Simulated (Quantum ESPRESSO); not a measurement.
Quantum ESPRESSO run on La2Br5 (P2_1/m, 14 atoms in the cell): self-consistent single point

Method: PBEsol, GBRV 1.5 ultrasoft (PBESOL) pseudopotentials (plane waves; Quantum ESPRESSO).

The input file:

```fortran
&control
   calculation = 'scf',
   outdir = './work',
   pseudo_dir = './',
   tprnfor = .true.,
   tstress = .true.,
/
&system
   ibrav = -12,
   celldm(1) = 14.9116398768,
   celldm(2) = 0.538455689465,
   celldm(3) = 1.701073441721,
   celldm(5) = -0.027921626182,
   nat = 14,
   ntyp = 2,
   ecutwfc = 40,
   ecutrho = 200,
   occupations = 'smearing',
   smearing = 'mp',
   degauss = 0.0147,
/
&electrons
   conv_thr = 1.0d-9,
   mixing_beta = 0.3,
/
ATOMIC_SPECIES
Br    79.9040  br_pbesol_v1.4.uspp.F.UPF
La   138.9055  la_pbesol_v1.uspp.F.UPF
ATOMIC_POSITIONS bohr
Br    4.5291442946    2.0073143327   22.4577249115
Br    9.6742413485    6.0219429982    2.8981799225
Br   12.0717446526    2.0073143327   23.5683135432
Br    2.1316409905    6.0219429982    1.7875912908
La   13.6723493155    2.0073143327    4.1687643138
La    0.5310363276    6.0219429982   21.1871405203
La    5.8188288776    2.0073143327   16.8051330469
La    8.3845567655    6.0219429982    8.5507717872
Br    4.6280717142    2.0073143327    6.8511654862
Br    9.5753139289    6.0219429982   18.5047393479
Br    0.1117880725    2.0073143327   17.0848086772
Br   14.0915975706    6.0219429982    8.2710961569
Br    9.8987470149    2.0073143327   12.4776407688
Br    4.3046386282    6.0219429982   12.8782640652
K_POINTS automatic
3 5 2  0 0 0
```

Output (repeated stretches shortened):

```
     G-vector sticks info
     --------------------
     sticks:   dense  smooth     PW     G-vecs:    dense   smooth      PW
     Sum        1907    1529    427               144973   103655   15327

     bravais-lattice index     =          -12
     lattice parameter (alat)  =      14.9116  a.u.
     unit-cell volume          =    3035.8471 (a.u.)^3
     number of atoms/cell      =           14
     number of atomic types    =            2
     number of electrons       =       114.00
     number of Kohn-Sham states=           68
     kinetic-energy cutoff     =      40.0000  Ry
     charge density cutoff     =     200.0000  Ry
     scf convergence threshold =      1.0E-09
     mixing beta               =       0.3000
     number of iterations used =            8  plain     mixing
     Exchange-correlation= SLA  PW   PSX  PSC
                           (   1   4  10   8   0   0   0)

     crystal axes: (cart. coord. in units of alat)
               a(1) = (   1.000000   0.000000   0.000000 )
               a(2) = (   0.000000   0.538456   0.000000 )
               a(3) = (  -0.047497   0.000000   1.700410 )

     reciprocal axes: (cart. coord. in units 2 pi/alat)
               b(1) = (  1.000000 -0.000000  0.027933 )
               b(2) = (  0.000000  1.857163 -0.000000 )
               b(3) = (  0.000000  0.000000  0.588093 )

     ./br_pbesol_v1.4.uspp.F.UPF
     Pseudo is Ultrasoft + core correction, Zval =  7.0
     Using radial grid of  879 points,  6 beta functions with:
     Q(r) pseudized with  8 coefficients,  rinner =    1.200   1.200   1.200
                                                       1.200   1.200

     ./la_pbesol_v1.uspp.F.UPF
     Pseudo is Ultrasoft + core correction, Zval = 11.0
     Using radial grid of  995 points,  8 beta functions with:
     Q(r) pseudized with  8 coefficients,  rinner =    1.700   1.700   1.700
   [... lines left out ...]
                       cart. coord. in units 2pi/alat
        k(    1) = (   0.0000000   0.0000000   0.0000000), wk =   0.0666667
        k(    2) = (   0.0000000   0.0000000  -0.2940467), wk =   0.0666667
        k(    3) = (   0.0000000   0.3714326   0.0000000), wk =   0.1333333
        k(    4) = (   0.0000000   0.3714326  -0.2940467), wk =   0.1333333
        k(    5) = (   0.0000000   0.7428652   0.0000000), wk =   0.1333333
        k(    6) = (   0.0000000   0.7428652  -0.2940467), wk =   0.1333333
        k(    7) = (   0.3333333   0.0000000   0.0093108), wk =   0.1333333
        k(    8) = (   0.3333333   0.0000000  -0.2847359), wk =   0.1333333
        k(    9) = (   0.3333333   0.3714326   0.0093108), wk =   0.2666667
        k(   10) = (   0.3333333   0.3714326  -0.2847359), wk =   0.2666667
        k(   11) = (   0.3333333   0.7428652   0.0093108), wk =   0.2666667
        k(   12) = (   0.3333333   0.7428652  -0.2847359), wk =   0.2666667

     Dense  grid:   144973 G-vectors     FFT dimensions: (  72,  40, 120)

     Smooth grid:   103655 G-vectors     FFT dimensions: (  64,  36, 108)

     Initial potential from superposition of free atoms

     starting charge     113.8823, renormalised to     114.0000

     negative rho (up, down):  3.067E-01 0.000E+00
     Self-consistent Calculation

     iteration #  1     ecut=    40.00 Ry     beta= 0.30
     Davidson diagonalization with overlap
     ethr =  1.00E-02,  avg # of iterations =  1.0

     Threshold (ethr) on eigenvalues was too large:
     Diagonalizing with lowered threshold

     Davidson diagonalization with overlap
     ethr =  1.56E-04,  avg # of iterations =  6.3

     negative rho (up, down):  2.628E-01 0.000E+00

     total energy              =    -815.80507735 Ry
     estimated scf accuracy    <       0.30863034 Ry

     iteration #  2     ecut=    40.00 Ry     beta= 0.30
     Davidson diagonalization with overlap
     ethr =  2.71E-04,  avg # of iterations =  8.8

     negative rho (up, down):  2.397E-01 0.000E+00

     total energy              =    -815.81559459 Ry
     estimated scf accuracy    <       0.06617722 Ry

     iteration #  3     ecut=    40.00 Ry     beta= 0.30
     Davidson diagonalization with overlap
     ethr =  5.81E-05,  avg # of iterations = 13.9

     negative rho (up, down):  2.361E-01 0.000E+00

     total energy              =    -815.84104050 Ry
     estimated scf accuracy    <       0.01954977 Ry

   [... 26 blocks of this kind left out ...]

     iteration # 30     ecut=    40.00 Ry     beta= 0.30
     Davidson diagonalization with overlap
     ethr =  1.32E-12,  avg # of iterations = 12.8

     negative rho (up, down):  2.172E-01 0.000E+00

     total energy              =    -815.84536988 Ry
     estimated scf accuracy    <          1.5E-09 Ry

     iteration # 31     ecut=    40.00 Ry     beta= 0.30
     Davidson diagonalization with overlap
     ethr =  1.32E-12,  avg # of iterations =  5.8

     negative rho (up, down):  2.172E-01 0.000E+00
     End of self-consistent calculation

          k = 0.0000 0.0000 0.0000 ( 12919 PWs)   bands (ev):

   -26.7859 -26.7834 -26.5302 -26.5275 -10.9756 -10.8555 -10.8316 -10.8186
   -10.5783 -10.5181 -10.4565 -10.3791 -10.3699 -10.2655 -10.0531 -10.0433
    -9.3416  -8.9762  -8.6900  -8.6456  -8.5649  -8.5582  -8.5006  -8.2940
    -8.1812  -8.1657   1.2869   1.2963   1.6213   1.7642   1.8715   2.1659
     2.2542   2.4844   2.5385   2.6588   2.6934   2.8024   2.8059   2.8895
     2.9626   2.9649   2.9789   3.0276   3.0478   3.1675   3.4039   3.4917
     3.5562   3.5710   3.6796   3.8931   3.9154   4.0481   4.2590   4.3959
     6.9823   7.0005   8.0577   8.1335   8.1404   8.1409   8.1504   8.1522
     8.2240   8.2291   8.2426   8.2753

          k = 0.0000 0.0000-0.2940 ( 12918 PWs)   bands (ev):

   -26.7859 -26.7834 -26.5301 -26.5275 -10.9799 -10.8878 -10.8044 -10.7795
   -10.6046 -10.5700 -10.3790 -10.3700 -10.3615 -10.3218 -10.0531 -10.0434
    -9.2119  -9.1485  -8.6715  -8.6642  -8.5570  -8.5377  -8.3922  -8.3718
    -8.1850  -8.1684   1.2913   1.4182   1.5607   1.6483   1.9335   2.0050
     2.3257   2.4584   2.5077   2.6301   2.7218   2.7641   2.8719   2.9239
     2.9351   2.9721   3.0193   3.1183   3.1762   3.2539   3.2557   3.4185
     3.5081   3.5568   3.8553   3.9702   3.9796   3.9970   4.1507   4.2277
     6.9737   7.0563   8.0249   8.1325   8.1345   8.1498   8.1590   8.1653
     8.2188   8.2486   8.2548   8.3325

   [... 10 blocks of this kind left out ...]

     the Fermi energy is     7.2388 ev

!    total energy              =    -815.84536988 Ry
     estimated scf accuracy    <          1.6E-10 Ry
     smearing contrib. (-TS)   =      -0.00582332 Ry
     internal energy E=F+TS    =    -815.83954655 Ry

     The total energy is F=E-TS. E is the sum of the following terms:
     one-electron contribution =     -87.20154846 Ry
     hartree contribution      =      90.57924090 Ry
     xc contribution           =    -392.47396587 Ry
     ewald contribution        =    -426.74327313 Ry

     convergence has been achieved in  31 iterations

     negative rho (up, down):  2.172E-01 0.000E+00

   [... lines left out ...]
     atom    3 type  1   force =     0.00550288    0.00000000   -0.00011935
     atom    4 type  1   force =    -0.00550288    0.00000000    0.00011935
     atom    5 type  2   force =     0.01669463    0.00000000   -0.01603611
     atom    6 type  2   force =    -0.01669463    0.00000000    0.01603611
     atom    7 type  2   force =     0.01218646    0.00000000   -0.01067837
     atom    8 type  2   force =    -0.01218646    0.00000000    0.01067837
     atom    9 type  1   force =     0.01018411    0.00000000    0.00091294
     atom   10 type  1   force =    -0.01018411    0.00000000   -0.00091294
     atom   11 type  1   force =     0.01407159    0.00000000    0.00516052
     atom   12 type  1   force =    -0.01407159    0.00000000   -0.00516052
     atom   13 type  1   force =    -0.00215902    0.00000000   -0.00977122
     atom   14 type  1   force =     0.00215902    0.00000000    0.00977122

     Total force =     0.055500     Total SCF correction =     0.000036

     negative rho (up, down):  2.172E-01 0.000E+00
          total   stress  (Ry/bohr**3)                   (kbar)     P=      -14.64
  -0.00008532   0.00000000  -0.00002669          -12.55        0.00       -3.93
   0.00000000  -0.00010249   0.00000000            0.00      -15.08        0.00
  -0.00002669   0.00000000  -0.00011068           -3.93        0.00      -16.28

   JOB DONE.
```

The run converged in 31 iterations.

The starting cell comes from a database of published, mostly measured structures (it also holds non-ambient and calculated ones), without a prior relaxation at this level.

Cost on one core of a shared machine: roughly 30 min.
